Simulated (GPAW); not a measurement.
# Ag L₃ ELNES/XANES of Ti3Ag (P4/mmm) from DFT, part 2 of 2

What does one-electron theory with a core hole give for the Ag L₃ edge of Ti3Ag (P4/mmm)?

GPAW 26.7.0; X-ray absorption from dipole matrix elements to empty bands, plane-wave PAW revPBE.

So far. Step 6 (Spectrum with FCH, Ag atom 1): Against the first run the r.m.s. difference is 1 %. The highest intensity below 24 eV goes from 10.2 eV (1.38) to 10.4 eV (1.38). Step 7 (Spectrum with HCH, Ag atom 1): Against the first run the r.m.s. difference is 9 %. Another feature, at 2.2 eV (1.45), becomes the highest below 24 eV; the one at 10.2 eV (1.38) is now at 10.6 eV (1.31).

### 9. Spectrum with XCH, Ag atom 1

A test of how far the result depends on this setting.

Changed against the first core-hole run: cutoff (eV) to 300.

File xas.py:

```python
import numpy as np
from ase import Atoms
from ase.parallel import parprint, paropen
from gpaw import GPAW, PW, FermiDirac, Mixer, MixerDif, setup_paths
from gpaw.test import gen
setup_paths.insert(0, '.')
gen('Ag', name='fch2p', xcname='revPBE', corehole=(2, 1, 1), write_xml=True)
from gpaw.mpi import world
world.barrier()

atoms = Atoms('Ag4Ti12',
    cell=[[-4.187, -4.187, -3.95],
     [4.187, 4.187, -3.95],
     [4.187, -4.187, -3.95]],
    scaled_positions=[[0, 0, 0],
     [0.5, 0.5, 0],
     [0.5, 0, 0.5],
     [0, 0.5, 0.5],
     [0.75, 0.25, 0],
     [0.25, 0.75, 0],
     [0.25, 0.25, 0.5],
     [0.75, 0.75, 0.5],
     [0.5, 0.75, 0.25],
     [0, 0.25, 0.25],
     [0, 0.75, 0.75],
     [0.5, 0.25, 0.75],
     [0.75, 0, 0.75],
     [0.25, 0.5, 0.75],
     [0.25, 0, 0.25],
     [0.75, 0.5, 0.25]],
    pbc=True)
atoms.calc = calc = GPAW(legacy_gpaw=True, mode=PW(300), xc='revPBE', setups={0: 'fch2p'},
    kpts={'size': (3, 3, 3), 'gamma': True}, occupations=FermiDirac(0.1),
    charge=-1, mixer=Mixer(0.1, 5, 50), maxiter=150,
    convergence={'density': 0.0001}, txt='scf.txt')
energy = atoms.get_potential_energy() + calc.get_reference_energy()
ef = calc.get_fermi_level()
out = dict(energy=energy, fermi=ef, forces=atoms.get_forces().tolist())
parprint(f'all-electron energy {energy:.4f} eV, Fermi level {ef:.4f} eV')
ev = np.array([[calc.get_eigenvalues(k, s) for k in range(len(calc.get_ibz_k_points()))] for s in range(calc.get_number_of_spins())])
out['homo'], out['lumo'], out['counts'] = ev[ev < ef].max(), ev[ev > ef].min(), sorted(set((ev < ef).sum((0, 2)).tolist()))
out['filled'] = (ev[:, 0] < ef).sum(1).tolist()

from ase.units import Ha
from gpaw.xas import dipole_matrix_elements
nb = int(calc.get_number_of_electrons() / 2) + 227
top, nb = nb, nb + 8 + nb // 12
nscf = calc.fixed_density(kpts={'size': (4, 4, 4), 'gamma': True}, nbands=nb,
    convergence={'bands': top, 'eigenstates': 1e-5}, maxiter=60, txt='nscf.txt')
cell = atoms.cell.array
ops = [cell.T @ U.T @ np.linalg.inv(cell.T) for U in nscf.wfs.kd.symmetry.op_scc]
E = np.arange(-6, 34, 0.1)
fwhm = np.interp(E, [4, 25], [2.4, 3.5])
Y, X, zero, highest = 0, 0, 1e9, 1e9
for spin in range(nscf.get_number_of_spins()):
    wfs = nscf.wfs
    A = dipole_matrix_elements(wfs.setups[0])
    eps = np.zeros((wfs.kd.nibzkpts, nb))
    d = np.zeros((3, A.shape[1], wfs.kd.nibzkpts, nb), complex)
    for kpt in wfs.kpt_u:
        if kpt.s == spin and 0 in kpt.P_ani:
            eps[kpt.k] = kpt.eps_n * Ha
            d[:, :, kpt.k] = (kpt.weight * wfs.nspins / 2) ** 0.5 * np.inner(A, kpt.P_ani[0])
    world.sum(eps)
    world.sum(d)
    T = np.einsum('amkn,bmkn->abkn', d, d.conj()).real
    T = sum(np.einsum('ai,ijkn,bj->abkn', R, T, R) for R in ops) / len(ops)
    empty = eps > ef
    zero, highest = min(zero, eps[empty].min()), min(highest, eps[:, top - 1].min())
    lines = [(eps, T, empty)] if spin == 0 else lines + [(eps, T, empty)]
for eps, T, empty in lines:
    f = np.einsum('aakn->akn', T).reshape(3, -1)
    x = eps.ravel() - zero
    w = np.interp(x, E, fwhm) / 2.35482
    g = np.exp(-0.5 * ((E[:, None] - x) / w) ** 2) / (w * (2 * np.pi) ** 0.5)
    Y = Y + (f * empty.ravel()) @ g.T
    X = X + (f * ~empty.ravel()) @ g.T
out.update(E=E.round(2).tolist(), xas=Y.tolist(), xes=X.tolist(), zero=zero, valid=highest - zero, nk=len(eps), nb=nb)
for i in range(0, len(E), 10):
    parprint(f'{E[i]:7.2f}', *(f'{v:10.3e}' for v in Y[:, i]))
import json
with paropen('out.json', 'w') as f:
    json.dump(out, f)
```

Launch:

```bash
> OMP_NUM_THREADS=1 mpirun -n 4 gpaw python xas.py
```

It took 3.9 min on 4 MPI ranks of Arm Neoverse V2, shared host; peak memory 0.47 GiB.

```csv
E (eV),first run,this run
-2.0,0.03,0.03
-1.0,0.17,0.18
0.0,0.53,0.54
1.0,0.97,0.97
2.0,1.23,1.23
3.0,0.99,1.00
4.0,0.54,0.55
5.0,0.41,0.41
6.0,0.51,0.51
7.0,0.74,0.73
8.0,1.03,1.02
9.0,1.26,1.26
10.0,1.38,1.37
11.0,1.35,1.35
12.0,1.27,1.27
13.0,1.20,1.20
14.0,1.10,1.10
15.0,1.02,1.01
16.0,1.00,1.00
17.0,1.07,1.06
18.0,1.10,1.10
19.0,1.02,1.02
20.0,0.95,0.95
21.0,1.03,1.03
22.0,1.22,1.22
23.0,1.35,1.35
24.0,1.34,1.34
25.0,1.23,1.23
26.0,1.11,1.11
27.0,1.00,1.01
28.0,0.94,0.94
29.0,0.93,0.93
30.0,0.97,0.97
31.0,0.99,0.99
32.0,0.96,0.96
```

The scaled spectrum changes by 0 % r.m.s. The highest intensity below 24 eV stays at 10.2 eV.

The photon energy of the zero moves by +0.02 eV.

### 10. With and without the hole

Both curves are counted from their own zero, so only the shift of weight within the empty states shows.

```
E (eV)  no hole   XCH
  -2.0     0.06  0.03
  -1.0     0.34  0.17
   0.0     0.93  0.53
   1.0     1.45  0.97
   2.0     1.71  1.23
   3.0     1.41  0.99
   4.0     0.75  0.54
   5.0     0.44  0.41
   6.0     0.46  0.51
   7.0     0.63  0.74
   8.0     0.89  1.03
   9.0     1.09  1.26
  10.0     1.17  1.38
  11.0     1.21  1.35
  12.0     1.19  1.27
  13.0     1.10  1.20
  14.0     1.01  1.10
  15.0     0.92  1.02
  16.0     0.88  1.00
  17.0     0.91  1.07
  18.0     0.94  1.10
  19.0     0.88  1.02
  20.0     0.80  0.95
  21.0     0.83  1.03
  22.0     0.96  1.22
  23.0     1.08  1.35
  24.0     1.12  1.34
  25.0     1.08  1.23
  26.0     0.99  1.11
  27.0     0.89  1.00
  28.0     0.81  0.94
  29.0     0.77  0.93
  30.0     0.79  0.97
  31.0     0.83  0.99
  32.0     0.83  0.96
```

With each curve scaled to its own mean, the area from −2 to 6 eV with the hole is 5.1 against 7.3, and the centre of weight from −1 to 20 eV moves by +1.1 eV (first and strongest maxima below 20 eV: 2.0 eV (1.71), 11.2 eV (1.21) and 18.0 eV (0.94) without the hole, 2.0 eV (1.23), 10.2 eV (1.38) and 17.8 eV (1.10) with it): the near-edge weight falls against the higher-lying part.

### 11. Summary of results

| Property | Result |
| --- | --- |
| absorber and edge | Ag L₃, atom 1 of the ground-state input (counted from 1) |
| surroundings | 8 Ti at 2.88 Å and 4 Ti at 2.96 Å (distorted cuboctahedral, site symmetry 4/mmm) |
| highest intensity below 24 eV | 10.2 eV above the zero, height 1.38 |

What this shows: The Ag L₃ edge of atom 1, with 8 Ti at 2.88 Å and 4 Ti at 2.96 Å (distorted cuboctahedral, site symmetry 4/mmm), has its highest intensity of the first 24 eV at 10.2 eV above the zero, 1.4 times the mean level of the first 20 eV (Gaussian full width 2.4 eV up to 4 eV, rising linearly to 3.5 eV at 25 eV). With each curve scaled to its own mean, the area from −2 to 6 eV with the hole is 5.1 against 7.3, and the centre of weight from −1 to 20 eV moves by +1.1 eV (first and strongest maxima below 20 eV: 2.0 eV (1.71), 11.2 eV (1.21) and 18.0 eV (0.94) without the hole, 2.0 eV (1.23), 10.2 eV (1.38) and 17.8 eV (1.10) with it): the near-edge weight falls against the higher-lying part. Changing the core hole to FCH alters the shape by 1 % r.m.s., so the result is insensitive to this choice. Changing the core hole from full to half alters the shape by 9 % r.m.s., a modest effect on the whole, though the highest intensity moves to 2.2 eV. Changing the cutoff (eV) to 300 alters the shape by 0 % r.m.s., so this setting is converged. Only the L₃ part is meant: spin–orbit coupling of the core level isn't computed and the L₂ copy isn't added. The script folds with a Gaussian, whereas the core hole's own line is a Lorentzian, so the onset is too steep and the first peak too high. Lifetime broadening is put in by hand, and intensities beyond about 20 eV depend on it and on the partial waves. The structure is a published determination, not relaxed.

[Logs are printed without paths, hosts, clocks, repeated set-up lines and the standing remarks that a program may print on its own settings, such as how far it seeks lower states.]

[Hosts, paths, dates, database ids (printed as entryN), source tags and the programs' standing remarks are cut or masked in the printed files.]

[Lists of maxima count a maximum above −3 eV only where it reaches 4 % of the highest in the window and stands out from its surroundings by 2 % of it (1.5 % where it reaches 55 %); shoulders and weaker maxima are passed over, and of the rest the first, up to two pre-edge ones and the few strongest are named.]
